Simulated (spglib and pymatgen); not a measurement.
```cif
data_Mo2Te8W2
_chemical_formula_sum 'Te8 Mo2 W2'
_space_group_name_H-M_alt 'P3m1'
_space_group_IT_number 156
_space_group_name_Hall 'P 3 -2"'
_cell_length_a 3.56003
_cell_length_b 3.56003
_cell_length_c 40.10416
_cell_angle_alpha 90.000
_cell_angle_beta 90.000
_cell_angle_gamma 120.000
loop_
_atom_site_label
_atom_site_type_symbol
_atom_site_symmetry_multiplicity
_atom_site_Wyckoff_symbol
_atom_site_fract_x
_atom_site_fract_y
_atom_site_fract_z
_atom_site_occupancy
Te1 Te 1 a 0.00000 0.00000 0.32710 1
Te2 Te 1 a 0.00000 0.00000 0.70280 1
Te3 Te 1 b 0.33333 0.66667 0.04880 1
Te4 Te 1 b 0.33333 0.66667 0.42450 1
Te5 Te 1 b 0.33333 0.66667 0.13910 1
Te6 Te 1 b 0.33333 0.66667 0.51480 1
Te7 Te 1 a 0.00000 0.00000 0.23650 1
Te8 Te 1 a 0.00000 0.00000 0.61220 1
Mo1 Mo 1 a 0.00000 0.00000 0.09390 1
Mo2 Mo 1 a 0.00000 0.00000 0.46970 1
W1 W 1 b 0.33333 0.66667 0.28180 1
W2 W 1 b 0.33333 0.66667 0.65750 1
```

**Question.** How many optical modes are there at Γ, of which symmetry, and which show in IR and Raman spectra?

**Answer.** Point group 3m, 12 atoms in the primitive cell, 36 modes. Γ = 12A1 + 12E. Acoustic: A1 + E. IR active: 11A1 + 11E. Raman active: 11A1 + 11E. Silent: none. (Labels as in phonopy's character tables, standard setting.)

Structure: Materials Project mp-1029256, relaxed with DFT. Worked out with spglib and pymatgen to 0.01 Å.
